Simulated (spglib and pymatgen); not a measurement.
Cr2Rh2C in R-3m

Space group R-3m, hexagonal axes (No. 166); a = 2.724 Å, b = 2.724 Å, c = 26.124 Å, α = 90.00°, β = 90.00°, γ = 120.00°

```
atom  site  symmetry       x       y       z
----  ----  --------  ------  ------  ------
Cr      6c        3m  0.0000  0.0000  0.3773
Rh      6c        3m  0.0000  0.0000  0.1221
C       3a       -3m  0.0000  0.0000  0.0000
```

Problem. Describe the stacking of atomic layers parallel to (100) and the surface mesh of an ideal cut.

Solution. Surface mesh 2.724 Å × 26.124 Å, angle 90.0°, area 71.16 Å². The stacking repeats (up to a lateral shift) every 0.786 Å. Layers (atoms within 0.1 Å grouped), per mesh:

| layer | height (Å) | atoms | gap to next (Å) |
|---|---|---|---|
| 1 | 0.00 | C Cr2 Rh2 | 0.79 |

Structure: Materials Project mp-1226355, relaxed with DFT. By spglib and pymatgen, symprec 0.01 Å.
